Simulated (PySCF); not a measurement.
(Z)-1-bromo-1,2-difluoroprop-1-ene (C₃H₃BrF₂), SMILES C(=C(/Br)F)(/F)C. Atoms are numbered in the order given.

```xyz
9

C     -0.1780    -2.8013     0.0000
C      0.2873    -1.3886     0.0000
F      1.6183    -1.2302     0.0000
C     -0.4957    -0.3025     0.0000
F     -1.8246    -0.4130     0.0000
Br     0.1439     1.4642     0.0000
H      0.2056    -3.3282    -0.8896
H      0.2056    -3.3282     0.8896
H     -1.2739    -2.8496     0.0000
```
Charge 0, spin multiplicity 1.

The structure is a stationary point at B3LYP-D3(BJ)/def2-SVP.

Two levels are set side by side: PBE/pcSseg-1 (PySCF) and HF/pcSseg-1 (PySCF). GIAO shifts against CFCl3 (¹⁹F), TMS (¹H), TMS (¹³C) at the same level; non-relativistic, no solvent, atoms listed together averaged. Without spin–orbit terms, shifts of atoms bonded to Cl or Br come out too high at both levels. Differences are taken from unrounded values.

```tsv
quantity	HF
δ(¹³C) of C1 (ppm)	15.9
δ(¹³C) of C2 (ppm)	159.4
δ(¹⁹F) of F3 (ppm)	-122.3
δ(¹³C) of C4 (ppm)	148.7
δ(¹⁹F) of F5 (ppm)	-119.0
```

What does PBE give, and how far is it from HF? (The exact figures need the calculation; the answer reports its results.)


```tsv
quantity	PBE	PBE minus HF
δ(¹³C) of C1 (ppm)	18.1	2.2
δ(¹³C) of C2 (ppm)	157.3	-2.1
δ(¹⁹F) of F3 (ppm)	-153.8	-31.5
δ(¹³C) of C4 (ppm)	152.5	3.8
δ(¹⁹F) of F5 (ppm)	-142.9	-23.8
```

Rough cost on one machine, each run with all the roots and properties that it gave: HF against PBE within a factor of 2.
